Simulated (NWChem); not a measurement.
System: C5H7F; SMILES C#CC[C@@H](C)F

```xyz
13

C      0.0768     2.4341     0.5894
C     -0.1005     1.4817    -0.1369
C     -0.3036     0.3347    -1.0128
C     -0.0732    -1.0211    -0.3454
C      1.2936    -1.1918     0.2727
F     -1.0320    -1.1956     0.6303
H      0.2259     3.2802     1.2341
H     -1.3346     0.3523    -1.4040
H      0.3650     0.4145    -1.8872
H     -0.2435    -1.8010    -1.1101
H      2.0803    -1.1149    -0.4926
H      1.4683    -0.4174     1.0341
H      1.3679    -2.1789     0.7507
```
Atoms are numbered in this order, from 1.

All runs: NWChem. The geometry was optimised at PBE0/def2-SVP. Level PBE0/def2-SVPD: single points from the atomic guess with DIIS by default; each run changes one setting, and all converged runs end within 0.3 mHa of each other.

Q: Which setting needs the most SCF iterations, or fails (DIIS on 20 Fock matrices; no level shifting; defaults; level shift of 0.5 Ha throughout; DIIS on 3 Fock matrices; no DIIS, 40 % damping)?

A: no DIIS, 40 % damping, with 177 against 8 for the defaults.
```tsv
setting	SCF iterations
defaults	8
DIIS on 3 Fock matrices	8
DIIS on 20 Fock matrices	8
level shift of 0.5 Ha throughout	11
no DIIS, 40 % damping	177
no level shifting	8
```
